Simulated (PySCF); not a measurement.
Gas-phase reaction: 3 GeH₂F₂ + H₂ → Ge₃H₈ + 3 F₂

Method: PySCF energies plus ideal-gas RRHO corrections (1 bar). † marks an energy on the PBE0/def2-TZVP geometry and frequencies; other levels use their own. MP2 and CCSD(T) freeze the core. All species are closed-shell singlets. Ge: all electrons, no relativistic terms. GeH₂F₂: computed as isolated molecules; such fragments, hydroxides, amides, oligomers or adducts are transient or little studied in the gas. MP2 isn't extrapolated to the basis-set limit; its ΔH°(298 K) is 1948.6 kJ in def2-SVP and 1991.8 kJ in def2-TZVPP. CCSD(T) isn't extrapolated to the basis-set limit. The harmonic model lacks anharmonicity and excited electronic states, which grow with temperature; levels with a mode under 35 cm⁻¹ are left out. Internal rotation in Ge₃H₈ is treated as a harmonic vibration of one conformer, which makes the entropy rough.

```csv
level,"ΔE electronic, kJ","ΔH°(298 K), kJ","ΔS°(298 K), J/K","ΔG°(1800 K), kJ"
CCSD(T)/def2-SVP†,1840,1838,30,1777
HF/def2-TZVP†,2089,2087,30,2026
MP2/def2-SVP†,1951,1949,30,1887
MP2/def2-TZVPP†,1994,1992,30,1930
PBE0/def2-QZVP†,1869,1867,30,1806
PBE0/def2-SVP†,1806,1804,30,1743
PBE0/def2-TZVP,1849,1847,30,1786
r2SCAN/def2-TZVP†,1874,1872,30,1811
```
ΔH° is lowest at PBE0/def2-SVP† and highest at HF/def2-TZVP†. No reference value is set beside these.
